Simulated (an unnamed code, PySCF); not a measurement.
Reaction (SMILES): CCC[C@H](C)O → [CH2]CC + C[CH]O (the C-C bond at the site shown breaks; other sites are not compared here)
Structures are relaxed separately at B3LYP-D3(BJ)/def2-TZVP in the unnamed code, one conformer each, not searched for the lowest. Frequencies are from the unnamed code or PySCF.

Wanted: bond dissociation energy (enthalpy at 298 K, with B3LYP-D3(BJ) rigid-rotor harmonic-oscillator terms), in kJ/mol. Cores are frozen in the correlated levels unless marked. UHF or UKS for open shells. Spin-orbit coupling is left out. No relativistic terms. CBS marks a two-point X^-3 extrapolation of the correlation energy; Hartree-Fock from the larger set. [CCSD(T)-MP2]/basis is that difference in the basis named.

```tsv
level	program	bond dissociation energy (kJ/mol)
B3LYP/def2-TZVPD	unnamed code	311.9
PBE0/STO-3G	unnamed code	415.0
RPA@PBE/cc-pVTZ	unnamed code	353.7
SCS-MP2/aug-cc-pVDZ	unnamed code	373.0
CCSD/cc-pVTZ	unnamed code	[?]
RI-MP2/CBS(cc-pVTZ,cc-pVQZ)+[CCSD(T)-MP2]/cc-pVTZ	unnamed code	366.4
```

**Question.** Fill in the missing entries.

**Answer.** 
- CCSD/cc-pVTZ, bond dissociation energy (kJ/mol): 347.7
